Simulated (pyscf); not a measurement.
## Four-centre exchange: H₃Si–SiH₂–SiH₂–SiH₃ + HCl → H₃Si–SiH₂–SiH(SiH₃)–Cl + H₂

Gas phase, singlet surface, charge 0. Bonds broken: Si2–H8, Cl15–H16. Bonds formed: Si2–Cl15, H8–H16. PySCF, gas phase, ωB97X-D3(BJ)/def2-SVP geometries.

Transition state (Å):

```xyz
16

Si     1.9368     0.3664     0.6829
Si    -0.2578     0.2078     1.4343
Si    -2.1586     0.8551     0.2679
Si    -1.5934     1.1571    -1.9754
H      2.5782    -0.9546     0.9184
H      2.6530     1.4005     1.4918
H      1.9505     0.7518    -0.7483
H     -0.4866    -1.4142     2.1140
H     -0.3443     0.5295     2.9030
H     -3.1479    -0.2397     0.4797
H     -2.7038     2.0941     0.9098
H     -0.1316     1.4145    -2.0912
H     -2.3128     2.3710    -2.4750
H     -2.0059    -0.0139    -2.7900
Cl    -0.2817    -1.5228    -0.6027
H     -0.4501    -1.6254     1.2933
```

One imaginary mode, 578i cm⁻¹; descent along it reached the two sides named.

```
bond      change  reactant side (Å)  saddle  product side
--------  ------  -----------------  ------  ------------
Si2–H8    breaks              1.495   1.773           4.1
Cl15–H16  breaks              1.285   1.906           2.9
Si2–Cl15   forms                3.6     2.7         2.076
H8–H16     forms              2.366   0.848         0.762
```

Electronic energies relative to the separated reactants (kJ/mol):

```
level                   barrier  reaction energy  reverse barrier
----------------------  -------  ---------------  ---------------
ωB97X-D3(BJ)/def2-TZVP    120.0            -78.9            198.9
PBE/def2-TZVP             113.8            -64.7            178.4
r²SCAN/def2-TZVP          118.1            -71.7            189.8
B3LYP-D3(BJ)/def2-TZVP    119.7            -73.0            192.7
PBE0-D3(BJ)/def2-TZVP     114.8            -68.9            183.7
M06-2X/def2-TZVP          118.2            -79.0            197.2
ωB97M-D3(BJ)/def2-TZVP    125.0            -68.3            193.3
HF/def2-TZVP              200.2            -54.5            254.7
```

With ωB97M-D3(BJ)/def2-TZVP energies and thermal terms (ideal gas, 1 atm, RRHO with modes under 100 cm⁻¹ raised to 100, one conformer, R ln 2 for chiral ones without a mode under 150 cm⁻¹), in kJ/mol:

```
T (K)    ΔH‡    ΔG‡     ΔH     ΔG
-----  -----  -----  -----  -----
298    126.8  172.5  -72.6  -66.2
600    126.2  219.2  -69.5  -61.0
900    127.2  265.4  -67.5  -57.2
1200   128.6  311.3  -66.6  -54.0
```

At the saddle there is also a short H–Si contact that neither side keeps. One saddle was located; it need not be the lowest between these sides.
